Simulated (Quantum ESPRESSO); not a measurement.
**LiLaSO (changed cell): field gradients at the nuclei**

```xyz
8
Lattice="4.0214 0.0000 0.0000 0.0000 4.0214 0.0000 0.0000 0.0000 8.7721" Properties=species:S:1:pos:R:3 pbc="T T T"
Li     2.0107     2.0107     4.3860
Li     0.0000     0.0000     4.3860
La     0.0000     2.0107     7.5684
La     2.0107     0.0000     1.2037
S      2.0107     0.0000     5.8005
S      0.0000     2.0107     2.9716
O      0.0000     0.0000     0.0000
O      2.0107     2.0107     0.0000
```
The cell was made here from a computed Materials Project entry: La3 and its equivalents moved by 0.04 Å along (0.00, 0.00, 1.00), space group kept. The parent is LiLaSO in P4/nmm; whether this form has been observed was not checked. Stability against distortions was not tested. The run has no spin polarisation.

Convention: |Vzz| is the largest principal value, η_Q = (Vxx − Vyy)/Vzz, |C_Q| = |eQVzz/h|. Cores are frozen. Against all-electron runs on small test molecules, this scheme's |Vzz| missed by −3 % on S, −2 to +6 % on O. La had no test against all-electron runs. Spin–orbit coupling is left out, a limit on La. Static lattice: thermal averaging is not included.

Quadrupole moments taken as inputs (sizes, barn, from the tables of PySCF and pymatgen): ⁷Li 0.0401, ¹³⁹La 0.2, ³³S 0.0678, ¹⁷O 0.0256.

Question: What do the calculations give at each independent site (field gradients by the PAW reconstruction of the field gradient on a scalar-relativistic PBE ground state (a modified build of Quantum ESPRESSO, JTH datasets), 30 Ha, k-mesh 6×6×3 through Γ)?

Answer: 
```csv
site,site symmetry,Vzz (10²¹ V/m²),η_Q,∣C_Q∣ (MHz)
"Li (atoms 1, 2)",-4m2,under 0.2,–,under 0.19 (⁷Li)
"La (atoms 3, 4)",4mm,11.00,0.00,53.2 (¹³⁹La)
"S (atoms 5, 6)",4mm,-0.69,0.00,1.13 (³³S)
"O (atoms 7, 8)",-4m2,0.34,0.00,0.21 (¹⁷O)
```
